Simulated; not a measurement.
## Cost against accuracy: basis.ecutwfc for Y2Be2SiO7 (P-42_1m, 24 atoms in the cell)

Cell: a = 7.3494 Å, b = 7.3494 Å, c = 4.8014 Å, α = 90.00°, β = 90.00°, γ = 90.00°.

Method: PBEsol, default PAW files made with PBE (plane waves).

Base settings: basis.ecutwfc = 420 eV; kpoints.mp_grid.grid = 3 3 4; hamiltonian.xc = pbesol; hamiltonian.pseudopotentials = {kind: paw} (the program's default PAW files); scf.occupations.method = fixed.

Misses are taken against the tightest run, 840 eV, which need not be fully converged itself. The energy is the free energy per atom.

The count of work is k-points × plane waves × bands × iterations; it is no time, and leaves out set-up, grids and terms that scale otherwise. 

The program's pressure holds its estimate of the finite-basis (Pulay) stress, which hides part of the cutoff error; the uncorrected pressure shows it.

The starting cell comes from a database of computed structures (which also holds hypothetical and non-ambient phases and stackings), without a prior relaxation at this level. In the base run, with a pressure of about -6 GPa the cell is away from its equilibrium volume at this level. The program's pressure includes its estimate of the finite-basis (Pulay) stress.

```tsv
basis.ecutwfc	energy less reference (meV/atom)	pressure less reference (GPa)	largest difference in the force on any atom (eV/Å)	uncorrected pressure less reference (GPa)	count of work / reference
170 eV	7828.19	-5.58	1.012	-291.47	0.10
210 eV	3058.41	4.50	1.080	-154.26	0.14
250 eV	1079.80	1.23	0.324	-70.59	0.18
295 eV	309.54	-0.25	0.106	-26.39	0.21
335 eV	92.20	-0.15	0.028	-9.92	0.25
380 eV	19.32	-0.03	0.005	-2.72	0.30
420 eV	3.94	0.00	0.002	-0.65	0.35
485 eV	0.66	0.01	0.002	0.01	0.44
545 eV	0.54	0.01	0.002	0.01	0.52
630 eV	0.27	0.00	0.000	0.01	0.65
735 eV	0.18	0.00	0.000	0.01	0.82
840 eV	0.00	0.00	0.000	0.00	1.0
```

Coarsest setting among those run that, with all tighter ones, holds the energy within 2 meV/atom of the reference: 485 eV, off by 0.66 meV/atom; it needs 0.44 of the reference's count of work.

The step from 170 eV to 380 eV: it takes the miss in the energy from 7800 to 19 meV/atom, for 3.0 times the count of work.

Keys are those of the program.
